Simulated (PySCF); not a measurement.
Gas-phase reaction: HCN + C3H8 = CH2NH + C3H6 (cyclic)

Computed with PySCF and rigid-rotor harmonic-oscillator thermochemistry at 1 bar. † marks an energy on the PBE0/def2-TZVP geometry and frequencies; other levels use their own. MP2 and CCSD(T) freeze the core. All species are closed-shell singlets. CH2NH: computed as isolated molecules; such fragments, hydroxides, amides, oligomers or adducts are transient or little studied in the gas. MP2 isn't extrapolated to the basis-set limit; its ΔH°(298 K) is 135.9 kJ in def2-SVP and 126.1 kJ in def2-TZVPP. CCSD(T) isn't extrapolated to the basis-set limit; its ΔH°(298 K) is 128.1 kJ in def2-SVP and 121.1 kJ in def2-TZVPP. The harmonic model lacks anharmonicity and excited electronic states, which grow with temperature; levels with a mode under 35 cm⁻¹ are left out. Internal rotation in C3H8 is treated as a harmonic vibration of one conformer, which makes the entropy rough.

```tsv
level	ΔE electronic, kJ	ΔH°(298 K), kJ	ΔS°(298 K), J/K	ΔG°(1200 K), kJ
BLYP/def2-TZVP†	113	116	-6	129
CCSD(T)/def2-SVP†	126	128	-6	142
CCSD(T)/def2-TZVPP†	119	121	-6	135
HF/def2-TZVP†	125	128	-6	141
MP2/def2-SVP†	133	136	-6	149
PBE/def2-SVP	88	89	-5	102
PBE/def2-TZVP†	90	93	-6	106
PBE0/def2-QZVP†	85	88	-6	101
PBE0/def2-SVP†	85	87	-6	101
PBE0/def2-TZVP	88	90	-6	104
```
ΔH° is lowest at PBE0/def2-SVP† and highest at MP2/def2-SVP†. No reference value is set beside these.
